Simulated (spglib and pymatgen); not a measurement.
Simulated powder pattern, Cu Kα1, λ = 1.54056 Å (kinematic, ideal powder, no thermal factors, no anomalous dispersion; the 14 strongest lines at most, above 1 %, up to 2θ = 90°):

```
2θ (°)  I/Imax (%)
------  ----------
23.22           39
26.46          6.2
34.53          100
40.80           48
47.47          6.3
51.73          7.9
54.49           27
57.43          7.2
64.34          5.2
67.89           21
70.26           25
74.28          7.9
86.41          7.4
88.40          5.2
```

**Question.** Which structure gives this pattern?
(A) ErZnRh, Pnma (No. 62), a = 6.8606 Å, b = 3.9544 Å, c = 8.0367 Å, α = β = γ = 90.00°
(B) ErZnGe, P6₃/mmc (No. 194), a = b = 4.1637 Å, c = 15.5610 Å, α = β = 90.00°, γ = 120.00°
(C) ErAlZn, P6₃/mmc (No. 194), a = b = 4.4196 Å, c = 7.0630 Å, α = β = 90.00°, γ = 120.00°
(D) Al2ZnS4, Fd-3m, origin choice 1 (No. 227), a = b = c = 10.0086 Å, α = β = γ = 90.00°

**Answer.** C, ErAlZn, P6₃/mmc (No. 194), a = b = 4.4196 Å, c = 7.0630 Å, α = β = 90.00°, γ = 120.00°

Other candidates: Al2ZnS4, DFT-relaxed, Materials Project mp-4842; ErZnRh, DFT-relaxed, Materials Project mp-1212903; ErZnGe, DFT-relaxed, Materials Project mp-1212934.

Structure: Materials Project mp-1072798, relaxed with DFT. Worked out with spglib and pymatgen to 0.01 Å.
